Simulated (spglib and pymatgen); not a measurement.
Space group P2₁/m (No. 11); a = 6.2940 Å, b = 5.7460 Å, c = 6.8764 Å, α = γ = 90.00°, β = 112.84°

| atom | site | symmetry | x | y | z |
|---|---|---|---|---|---|
| K | 2e | m | 0.0686 | 0.2500 | 0.2062 |
| Er | 2e | m | 0.3859 | 0.2500 | 0.8210 |
| Be | 2e | m | 0.2329 | 0.7500 | 0.4618 |
| F | 4f | 1 | 0.7729 | 0.0333 | 0.4048 |
| F | 2e | m | 0.5487 | 0.2500 | 0.5846 |
| F | 4f | 1 | 0.3221 | 0.5022 | 0.0393 |
| F | 2e | m | 0.0126 | 0.7500 | 0.2538 |

Question: Treat the ions as point charges K +1, Er +3, Be +2, F -1: what are the Madelung potentials and the lattice sum per formula unit?

Answer: Ewald energy -111.17 eV per KErBeF6 (-10726 kJ/mol). Potentials: K (2e) -10.37 V, Er (2e) -27.63 V, Be (2e) -26.80 V, F (4f at 0.773, 0.033, 0.405) 13.37 V, F (2e at 0.549, 0.250, 0.585) 12.95 V, F (4f at 0.322, 0.502, 0.039) 11.71 V, F (2e at 0.013, 0.750, 0.254) 12.35 V (zero of potential: the cell average). This is the point-charge term alone, without repulsion, polarisation or covalency.

Structure: Materials Project mp-1211447, relaxed with DFT. Worked out with spglib and pymatgen to 0.01 Å.
